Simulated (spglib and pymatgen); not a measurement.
Simulated powder pattern, Co Kα, λ = 1.79026 Å (kinematic, ideal powder, no thermal factors, no anomalous dispersion; the 14 strongest lines at most, above 1 %, up to 2θ = 90°):

```
2θ (°)  I/Imax (%)
------  ----------
16.03           36
32.38           39
35.26          100
35.44           26
35.46           26
35.76           23
36.14           44
45.50           18
45.51           20
46.44           18
55.29           18
56.54           16
56.56           16
59.87           15
```

Question: Which structure gives this pattern?
A. TiBr2, P-3m1 (No. 164), a = b = 3.8814 Å, c = 6.4235 Å, α = β = 90.00°, γ = 120.00°
B. TiS2, C2/m (No. 12), a = 5.9357 Å, b = 3.4270 Å, c = 11.2459 Å, α = γ = 90.00°, β = 95.54°
C. TiB2, P6/mmm (No. 191), a = b = 3.0259 Å, c = 3.2288 Å, α = β = 90.00°, γ = 120.00°
D. TiBr3, P-1 (No. 2), a = 6.5024 Å, b = 6.6371 Å, c = 7.4156 Å, α = 64.16°, β = 64.69°, γ = 60.69°

Answer: D, TiBr3, P-1 (No. 2), a = 6.5024 Å, b = 6.6371 Å, c = 7.4156 Å, α = 64.16°, β = 64.69°, γ = 60.69°

Other candidates: TiBr2, DFT-relaxed, Materials Project mp-27785; TiB2, DFT-relaxed, Materials Project mp-1145; TiS2, DFT-relaxed, Materials Project mp-1062030.

Coordinates from mp-28214 of the Materials Project (computed, not measured). (spglib and pymatgen; tolerance 0.01 Å.)
